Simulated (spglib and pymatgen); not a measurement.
Space group Pnma (No. 62); a = 6.840 Å, b = 4.216 Å, c = 17.755 Å, α = 90.00°, β = 90.00°, γ = 90.00°

```tsv
atom	site	symmetry	x	y	z
Y	4c	.m.	0.1673	0.2500	0.2960
Y	4c	.m.	0.1690	0.2500	0.0854
Al	4c	.m.	0.0500	0.7500	0.4358
Ge	4c	.m.	0.0366	0.2500	0.8270
Ge	4c	.m.	0.1449	0.2500	0.6881
Ge	4c	.m.	0.2500	0.2500	0.4657
```

Q: Which lines does a powder of this crystal give with Co Kα radiation (λ = 1.79026 Å)?

A: Simulated powder pattern, Co Kα, λ = 1.79026 Å (kinematic, ideal powder, no thermal factors, no anomalous dispersion; the 30 strongest lines at most, above 1 %, up to 2θ = 90°):

```json
[
 {"2θ (°)": "11.57", "I/Imax (%)": "16", "hkl": "(002)"},
 {"2θ (°)": "30.22", "I/Imax (%)": "18", "hkl": "(013)"},
 {"2θ (°)": "30.35", "I/Imax (%)": "10", "hkl": "(200)"},
 {"2θ (°)": "33.00", "I/Imax (%)": "7.8", "hkl": "(105)"},
 {"2θ (°)": "35.19", "I/Imax (%)": "8.0", "hkl": "(203)"},
 {"2θ (°)": "37.42", "I/Imax (%)": "39", "hkl": "(114)"},
 {"2θ (°)": "38.49", "I/Imax (%)": "53", "hkl": "(015)+(106)"},
 {"2θ (°)": "39.39", "I/Imax (%)": "65", "hkl": "(210)"},
 {"2θ (°)": "39.85", "I/Imax (%)": "38", "hkl": "(211)"},
 {"2θ (°)": "41.19", "I/Imax (%)": "23", "hkl": "(212)"},
 {"2θ (°)": "41.54", "I/Imax (%)": "100", "hkl": "(115)"},
 {"2θ (°)": "42.62", "I/Imax (%)": "10", "hkl": "(205)"},
 {"2θ (°)": "43.36", "I/Imax (%)": "11", "hkl": "(213)"},
 {"2θ (°)": "47.57", "I/Imax (%)": "23", "hkl": "(008)"},
 {"2θ (°)": "49.76", "I/Imax (%)": "21", "hkl": "(303)"},
 {"2θ (°)": "50.26", "I/Imax (%)": "51", "hkl": "(020)"},
 {"2θ (°)": "53.38", "I/Imax (%)": "9.3", "hkl": "(311)"},
 {"2θ (°)": "54.46", "I/Imax (%)": "11", "hkl": "(312)"},
 {"2θ (°)": "55.62", "I/Imax (%)": "31", "hkl": "(305)"},
 {"2θ (°)": "58.42", "I/Imax (%)": "11", "hkl": "(217)+(124)"},
 {"2θ (°)": "63.42", "I/Imax (%)": "15", "hkl": "(218)"},
 {"2θ (°)": "65.03", "I/Imax (%)": "7.6", "hkl": "(126)"},
 {"2θ (°)": "71.70", "I/Imax (%)": "14", "hkl": "(028)"},
 {"2θ (°)": "73.42", "I/Imax (%)": "13", "hkl": "(323)"},
 {"2θ (°)": "74.66", "I/Imax (%)": "11", "hkl": "(2 1 10)"},
 {"2θ (°)": "78.23", "I/Imax (%)": "24", "hkl": "(325)"},
 {"2θ (°)": "84.65", "I/Imax (%)": "8.8", "hkl": "(3 1 10)"},
 {"2θ (°)": "88.44", "I/Imax (%)": "12", "hkl": "(135)"},
 {"2θ (°)": "89.06", "I/Imax (%)": "13", "hkl": "(1 1 13)"},
 {"2θ (°)": "89.55", "I/Imax (%)": "13", "hkl": "(513)"}
]
```

Coordinates from mp-28997 of the Materials Project (computed, not measured). By spglib and pymatgen, symprec 0.01 Å.
